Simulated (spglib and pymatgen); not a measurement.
**ErAlCu structure problem**

```cif
data_Al3Cu3Er3
_chemical_formula_sum 'Er3 Al3 Cu3'
_space_group_name_H-M_alt 'P 1'
_space_group_IT_number 1
_cell_length_a 6.93315
_cell_length_b 6.93315
_cell_length_c 3.96786
_cell_angle_alpha 90.000
_cell_angle_beta 90.000
_cell_angle_gamma 120.000
loop_
_space_group_symop_operation_xyz
  'x, y, z'
loop_
_atom_site_label
_atom_site_type_symbol
_atom_site_fract_x
_atom_site_fract_y
_atom_site_fract_z
_atom_site_occupancy
Er1 Er 0.41490 0.00000 0.50000 1
Er2 Er 0.58510 0.58510 0.50000 1
Er3 Er 0.00000 0.41490 0.50000 1
Al1 Al 0.76558 0.00000 0.00000 1
Al2 Al 0.23442 0.23442 0.00000 1
Al3 Al 0.00000 0.76558 0.00000 1
Cu1 Cu 0.33333 0.66667 0.00000 1
Cu2 Cu 0.66667 0.33333 0.00000 1
Cu3 Cu 0.00000 0.00000 0.50000 1
```

Problem. Determine the space group and list the independent atoms.

Solution. Hexagonal, point group -6m2, Pearson symbol hP9; the primitive cell holds 9 atoms. Sites, in one of the equivalent choices of origin:

Space group P-62m (No. 189); a = b = 6.933 Å, c = 3.968 Å, α = β = 90.00°, γ = 120.00°

| atom | site | symmetry | x | y | z |
|---|---|---|---|---|---|
| Er | 3g | m2m | 0.5851 | 0.5851 | 0.5000 |
| Al | 3f | m2m | 0.2344 | 0.2344 | 0.0000 |
| Cu | 2c | -6.. | 0.3333 | 0.6667 | 0.0000 |
| Cu | 1b | -62m | 0.0000 | 0.0000 | 0.5000 |

Structure: Materials Project mp-1078592, relaxed with DFT. By spglib and pymatgen, symprec 0.01 Å.
